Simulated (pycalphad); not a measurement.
Computed with pycalphad from the COST 507 light-alloy database (1999), at 1 atm. The database dates from 1999; later assessments differ in places, in temperatures and in the compounds included. Kinetics are ignored, which matters at the lower temperatures.

Molar enthalpy of Mg-10.66Cu-3.132Al (wt.%) in equilibrium (SER reference):

```
T (°C)  H (kJ/mol)                       phases
------  ----------  ---------------------------
777          29.13                       liquid
727          27.43                       liquid
677          25.73                       liquid
627          24.04                       liquid
602          23.21                       liquid
577          19.71                 liquid + hcp
527          14.32     hcp + liquid + LAVES_C15
502          11.38              hcp + LAVES_C15
477          10.61              hcp + LAVES_C15
427           9.10              hcp + LAVES_C15
377           7.63              hcp + LAVES_C15
327           6.19              hcp + LAVES_C15
277           4.77  hcp + LAVES_C15 + LAVES_C36
227           3.34  hcp + LAVES_C15 + LAVES_C36
177           1.96  hcp + LAVES_C15 + LAVES_C36
127           0.63  hcp + LAVES_C36 + LAVES_C15
77           -0.67  hcp + LAVES_C36 + LAVES_C15
```

Cooling from 602 °C to 502 °C, across the freezing range, releases 11.8 kJ/mol, or 453 J/g. The slope is 33 J/(mol K) in the liquid and 31 J/(mol K) just below the solidus, where it includes any heat of precipitation. Liquidus 599 °C, solidus 524 °C. Changes were sought between steps of 25 K, so a narrower field can be missed.

Database names, with the compositions (at.%) that they take in these runs: LAVES_C15: Cu 40-44 Mg 33 Al 23-26; LAVES_C36: Cu 36-38 Mg 33 Al 29-31.
